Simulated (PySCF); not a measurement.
Gas-phase reaction: 2 B(OH)3 ⇌ 2 BH3 + 3 O2

Computed with PySCF and rigid-rotor harmonic-oscillator thermochemistry at 1 bar. † marks an energy on the PBE0/def2-TZVP geometry and frequencies; other levels use their own. MP2 and CCSD(T) freeze the core. Open shells (unrestricted): O2 (multiplicity 3); the rest are closed-shell singlets. MP2 isn't extrapolated to the basis-set limit; its ΔH°(298 K) is 2179.0 kJ in def2-SVP and 2248.4 kJ in def2-TZVPP. CCSD(T) isn't extrapolated to the basis-set limit; its ΔH°(298 K) is 2108.3 kJ in def2-SVP and 2161.8 kJ in def2-TZVPP. The harmonic model lacks anharmonicity and excited electronic states, which grow with temperature; levels with a mode under 35 cm⁻¹ are left out. Internal rotation in B(OH)3 is treated as a harmonic vibration of one conformer, which makes the entropy rough.

ΔH° and ΔS° at 298 K: BLYP/def2-TZVP† 1973 kJ, 451 J/K; CCSD(T)/def2-SVP† 2108 kJ, 451 J/K; CCSD(T)/def2-TZVPP† 2162 kJ, 451 J/K; MP2/def2-SVP† 2179 kJ, 451 J/K; PBE/def2-SVP 2046 kJ, 450 J/K.

Task: With the heat capacities included, give log10 K (1 bar) at 500, 800, 1000, 1600, 1800 K from BLYP/def2-TZVP†, CCSD(T)/def2-SVP†, CCSD(T)/def2-TZVPP†, MP2/def2-SVP†, PBE/def2-SVP.

Result: 
| T (K) | BLYP/def2-TZVP† | CCSD(T)/def2-SVP† | CCSD(T)/def2-TZVPP† | MP2/def2-SVP† | PBE/def2-SVP |
|---|---|---|---|---|---|
| 500 | -182.5 | -196.7 | -202.3 | -204.1 | -190.3 |
| 800 | -105.3 | -114.2 | -117.7 | -118.8 | -110.2 |
| 1000 | -79.7 | -86.8 | -89.6 | -90.5 | -83.6 |
| 1600 | -41.4 | -45.8 | -47.5 | -48.1 | -43.8 |
| 1800 | -34.3 | -38.2 | -39.8 | -40.3 | -36.5 |
